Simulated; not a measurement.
System: HfSeS (1T monolayer).

The cell holds 3 atoms: 1 Hf, 1 S and 1 Se. Its edges and angles: a = 3.681 Å, b = 3.681 Å, c = 29.300 Å, α = 90.0°, β = 90.0°, γ = 120.0°. Vacuum lies along c.

```xyz
3
Lattice="3.6814 0.0000 0.0000 -1.8407 3.1882 0.0000 0.0000 0.0000 29.3000" Properties=species:S:1:pos:R:3
Hf    0.0000    0.0000   14.7659
S     0.0000    2.1255   16.1643
Se    1.8407    1.0627   13.1357
```

The structure was relaxed with PBE-D3(BJ). In the band run's own cell and settings the largest force is 0.08 eV/Å. The runs that relaxed it are not among those shown. Spin-orbit coupling is left out unless a run names it.

Gaps computed with an electronic-structure code without a self-energy: PBE 0.74 eV.

Q: Estimate the G0W0@PBE gap with 6×6×1 mesh, 507 empty bands, screening to 75 eV, PAW set soft_1 files.

About 1.71 eV: on its mesh the run moves the gap from 0.74 eV by +0.96 eV. Bands and cutoff are finite, so the gap is not at the basis limit. The miss can reach some tenths of an eV and take either sign; the mesh is an error of its own. The mesh in the plane is coarse for a sheet; gap and any exciton binding can still move on denser ones. The many-body steps are scalar-relativistic: spin-orbit coupling is not in them.

Measured cost of this study's runs, whether or not they are used above (PBE, HfSeS, 3 atoms, k-mesh 6×6×1, cutoff 420 eV), all on 4 threads of Arm Neoverse V1, shared host:

| run | empty bands | screening cutoff | frequencies | wall time |
| --- | --- | --- | --- | --- |
| SCF and bands | – | – | – | 6.5 s |
| G0W0 | 507 | 75 eV | contour deformation | 7.9 min |

[Paths, hosts, dates, memory and timing lines, banners, echoed tables and standing remarks are left out of the program output.]

[Logs are printed without paths, hosts, clocks, repeated set-up lines and the standing remarks that a program may print on its own settings, such as how far it seeks lower states.]

[Runs of the session that timed out or met a known fault of the program may be left out.]

[Cells called generated may have been cut or substituted from an entry of the Crystallography Open Database or the Materials Project.]

[Hosts, paths, dates, database ids (printed as entryN), source tags and the programs' standing remarks are cut or masked in the printed files.]
